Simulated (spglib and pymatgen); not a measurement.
An unreduced description of a crystal follows.

```
Pr5C2Cl9
1.0
  -10.15909     1.03068     9.76023
   -3.90713    -6.39493   -12.78669
   -9.68134    -5.68568     4.33064
C Cl Pr
4 18 10
Direct
  0.15989   0.40322   0.35889
  0.08449   0.71582   0.93419
  0.19889   0.43282   0.20019
  0.12349   0.74542   0.77549
  0.14659   0.06322   0.29339
  0.52859   0.79132   0.71279
  0.34689   0.41172   0.60279
  0.75479   0.35732   0.42159
  0.51059   0.11692   0.14659
  0.51719   0.39752   0.18619
  0.14169   0.57432   0.56719
  0.76619   0.75112   0.94819
  0.13679   0.08542   0.84099
  0.38239   0.35502   0.84889
  0.38199   0.65492   0.59789
  0.90139   0.49372   0.53649
  0.93649   0.73692   0.53159
  0.77279   0.03172   0.98779
  0.65099   0.17572   0.28129
  0.90099   0.79362   0.28549
  0.63239   0.97292   0.85309
  0.64169   0.07432   0.56719
  0.16099   0.77872   0.54379
  0.64929   0.17992   0.77889
  0.12239   0.36992   0.59059
  0.77949   0.44222   0.15959
  0.63409   0.96872   0.35549
  0.94069   0.80172   0.01099
  0.50389   0.70642   0.97479
  0.34269   0.34692   0.12339
  0.24219   0.47192   0.96369
  0.04119   0.67672   0.17069
```

Task: What is the symmetry of this crystal? Give space group, standard cell and sites.

Result: Triclinic, point group -1, Pearson symbol aP32; the primitive cell holds 32 atoms. Sites, in one of the equivalent choices of origin:

Space group P-1 (No. 2); a = 8.5707 Å, b = 8.6497 Å, c = 12.0337 Å, α = 84.46°, β = 85.13°, γ = 61.22°

```tsv
atom	site	symmetry	x	y	z
Pr	2i	1	0.1321	0.2699	0.2698
Pr	2i	1	0.7726	0.0716	0.2572
Pr	2i	1	0.2044	0.6851	0.4959
Pr	2i	1	0.6056	0.5980	0.2193
Pr	2i	1	0.1024	0.7029	0.0030
C	2i	1	0.8585	0.3013	0.1902
C	2i	1	0.8289	0.3107	0.3099
Cl	2i	1	0.1626	0.8678	0.2592
Cl	2i	1	0.3986	0.4079	0.2766
Cl	2i	1	0.2170	0.3301	0.0325
Cl	2i	1	0.0806	0.3403	0.7710
Cl	2i	1	0.7807	0.0400	0.0224
Cl	2i	1	0.5111	0.0160	0.7689
Cl	2i	1	0.1768	0.0523	0.5055
Cl	2i	1	0.4574	0.3263	0.5517
Cl	1e	-1	0.5000	0.5000	0.0000
Cl	1g	-1	0.0000	0.5000	0.5000
```

Coordinates from mp-567555 of the Materials Project (computed, not measured). (spglib and pymatgen; tolerance 0.01 Å.)
